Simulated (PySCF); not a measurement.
# Computed properties of C3H11ClSi2, SMILES CC[Si@@](C)([SiH3])Cl

C3H11ClSi2, SMILES CC[Si@@](C)([SiH3])Cl. Geometry optimised at r2SCAN-D4/def2-SVP. The structure was generated by enumeration; whether it is a known compound was not checked. One conformer was computed; it need not be the lowest. All values are computed for the isolated molecule unless a solvent is named; none is compared with measurement here.

**Structure.** All 45 harmonic modes at r2SCAN-D4/def2-SVP (PySCF) are real, so it is a minimum. With heavy atoms numbered as in [CH3:1][CH2:2][Si@@:3]([CH3:4])([SiH3:5])[Cl:6], the shortest bond between them is C1–C2 at 1.532 Å and the longest Si3–Si5 at 2.346 Å.

**Vibrations.** The strongest infrared lines (harmonic, unscaled, degenerate partners summed) lie at 863 cm⁻¹ (151 km/mol, H 87 %, Si 12 %), 780 cm⁻¹ (125 km/mol, H 70 %, C 20 %, Si 10 %), 2222 cm⁻¹ (85 km/mol, H 96 %). The softest mode is at 69 cm⁻¹ and the zero-point energy is 80.9 kcal/mol.

**Electronic structure.** PBE0/def2-TZVP (PySCF) places the frontier levels at -7.71 and 0.02 eV, a gap of 7.73 eV, and gives a dipole moment of 2.14 D. PBE/def2-TZVP (PySCF) at the same geometry gives -6.55 and -0.84 eV, so its gap is 2.02 eV narrower. An orbital gap is neither the optical nor the fundamental gap.

**Excitations.** TDA-M06-2X/def2-SVPD (PySCF) has S1 at 6.59 eV (188 nm, f = 0.035, weak); the most intense of the 6 singlets computed lies at 7.77 eV (f = 0.54). T1 (TDA) is at 5.96 eV, 0.63 eV under S1. TDA-PBE/def2-SVPD (PySCF) puts S1 at 6.02 eV. No vertical singlet excitation falls in the visible range (under 3.1 eV).

**NMR.** GIAO shifts at KT2/pcSseg-1 (PySCF) (non-relativistic, atoms alike by connectivity averaged): ¹³C from 4.3 to 19.4 ppm against TMS; ¹H from 0.9 to 3.8 ppm against TMS; ²⁹Si from -106.6 to 38.3 ppm against TMS. Without spin–orbit terms, shifts of atoms bonded to Cl or Br come out too high.

**Solvation.** SMD-PBE0/def2-SVP (PySCF) gives 1.9 kcal/mol in water, -3.6 kcal/mol in ethylethanoate, -3.2 kcal/mol in 1-octanol (1 M in both phases, gas-phase geometry).
